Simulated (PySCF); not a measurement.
Gas-phase reaction: CF₄ + CF₂ → 2 CF₃

Method: PySCF energies plus ideal-gas RRHO corrections (1 bar). The comparison is the NASA 1993 polynomial table, which mixes measured and estimated data. After a fit of one offset per element over all species, the range-separated, M06-2X, PBE0/def2-QZVP and CCSD(T)/def2-TZVPP enthalpies, where run, lie to one side of the table for CF₂ (-21 kJ/mol): a fault of the table's entry, another state or a shared error of the levels is possible; this was not checked at source. † marks an energy on the PBE0/def2-TZVP geometry and frequencies. CCSD(T) freezes the core. Open shells (unrestricted): CF₃ (multiplicity 2); the rest are closed-shell singlets. CCSD(T) isn't extrapolated to the basis-set limit. The table's entry may be an old estimate for CF₂, CF₃ (not checked at source).

LDA/def2-TZVP† gives ΔH°(298 K) = 174.2 kJ.

**Question.** What does CCSD(T)/def2-TZVPP† give, and where does the table lie?

**Answer.** CCSD(T)/def2-TZVPP†: 192.9 kJ. Table: 174.6 kJ.
